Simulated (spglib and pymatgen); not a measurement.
## Ti4Al2CN: one structure

This cell was written in a non-standard basis with a shifted origin.

```
CELL_PARAMETERS angstrom
     13.16728     1.12126    -4.55435
      0.62990     0.43060     2.94001
    -13.30718    -4.26398     0.33757
ATOMIC_POSITIONS crystal
  Al 0.39860 0.21089 0.27944
  Al 0.73193 0.70883 0.11071
  C  0.06526 0.95986 0.69508
  N  0.06526 0.45986 0.19508
  Ti 0.73193 0.37602 0.77790
  Ti 0.39860 0.87551 0.94406
  Ti 0.73193 0.04421 0.44609
  Ti 0.39860 0.54370 0.61225
```

Problem. What is the symmetry of this crystal? Give space group, standard cell and sites.

Solution. Trigonal, point group -3m, Pearson symbol hP8; the primitive cell holds 8 atoms. Sites, in one of the equivalent choices of origin:

Space group P-3m1 (No. 164); a = b = 3.037 Å, c = 13.644 Å, α = β = 90.00°, γ = 120.00°

```
atom  site  symmetry       x       y       z
----  ----  --------  ------  ------  ------
Ti      2d       3m.  0.6667  0.3333  0.4162
Ti      2d       3m.  0.6667  0.3333  0.0844
Al      2d       3m.  0.3333  0.6667  0.2510
C       1a      -3m.  0.0000  0.0000  0.0000
N       1b      -3m.  0.0000  0.0000  0.5000
```

Structure: Materials Project mp-1217141, relaxed with DFT. By spglib and pymatgen, symprec 0.01 Å.
